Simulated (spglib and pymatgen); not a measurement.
Simulated powder pattern, Co Kα, λ = 1.79026 Å (kinematic, ideal powder, no thermal factors, no anomalous dispersion; the 14 strongest lines at most, above 1 %, up to 2θ = 90°):

| 2θ (°) | I/Imax (%) |
|---|---|
| 27.44 | 100 |
| 32.69 | 63 |
| 40.44 | 10 |
| 43.19 | 65 |
| 44.91 | 17 |
| 52.94 | 7.5 |
| 55.21 | 22 |
| 56.64 | 18 |
| 58.35 | 11 |
| 66.96 | 19 |
| 68.51 | 13 |
| 75.30 | 15 |
| 75.45 | 10.0 |
| 85.72 | 7.2 |

Problem. Pick the candidate that matches the pattern.
A) Cs2LiMoF6, Fm-3m (No. 225), a = b = c = 8.7980 Å, α = β = γ = 90.00°
B) Cs2LiGaF6, P-3m1 (No. 164), a = b = 6.3609 Å, c = 5.1796 Å, α = β = 90.00°, γ = 120.00°
C) Cs2KGaF6, Fm-3m (No. 225), a = b = c = 9.1572 Å, α = β = γ = 90.00°
D) Cs2TlGaF6, Fm-3m (No. 225), a = b = c = 9.3315 Å, α = β = γ = 90.00°

Solution. B, Cs2LiGaF6, P-3m1 (No. 164), a = b = 6.3609 Å, c = 5.1796 Å, α = β = 90.00°, γ = 120.00°

Other candidates: Cs2LiMoF6, DFT-relaxed, Materials Project mp-1110974; Cs2KGaF6, DFT-relaxed, Materials Project mp-989531; Cs2TlGaF6, DFT-relaxed, Materials Project mp-989558.

Structure: Materials Project mp-6654, relaxed with DFT. (spglib and pymatgen; tolerance 0.01 Å.)
